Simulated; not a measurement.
# Does disorder add resistance in series? Cu(111) layers with 50 % Mo

Two lengths of the disordered region are known. What area resistance does the third give?

How it was computed: unnamed code, plane waves with PAW datasets at their recommended cutoffs (420 eV for most), Fermi-Dirac smearing; ballistic transmission by layer matching. The area resistance is RA = A (h/2e²)(1/T − 1/N), with T the zone-mean transmission per spin and N the lead's channels, both averaged over a few energies near the Fermi level; for magnets each spin is taken apart, with h/e², and the two conduct in parallel. Lateral cell 2x2, PBE, a fresh random draw for each length.

Results; the value marked ? is to be predicted:

| length (Å) | channels N | RA (fΩ m²) |
| --- | --- | --- |
| 8.35 | 3.210 | 1.52 |
| 16.7 | 3.210 | 2.51 |
| 25.0 | 3.210 | ? |

**Estimate by hand.**

Ohm's law makes RA linear in the length: the slope is (2.51 − 1.52)/(16.7 − 8.35) = 0.120 fΩ m² per Å, or 120 µΩ cm. Then 2.51 + 0.120 × 8.35. Predicted: 3.51 fΩ m².

Check against the run:

3.27 fΩ m², so the prediction is 7.3 % too high. The three lengths together give 105 µΩ cm. The two increments are 1.00 and 0.76 fΩ m², roughly as Ohm's law has it, though with one draw for each length that is a weak test.

**Limits.** The scatterers repeat sideways with the small cell. The slope is a raw one; a model of isotropic scattering puts it 1.00 times the bulk value over these lengths. Atoms sit unrelaxed on the host's lattice, and the pair may not mix at random in practice.

Wall times in the study that this comes from, which may hold more runs than are used here (SCF and transmission, PBE, k-mesh 5×5×1, cutoff 420 eV), all on 4 threads of Intel Xeon Platinum 8488C (Sapphire Rapids), shared host:

| formula | atoms | wall time |
| --- | --- | --- |
| Cu4Mo | 40 | 4.3 min |
| Cu5Mo2 | 56 | 8.4 min |
| Cu2Mo | 72 | 16 min |
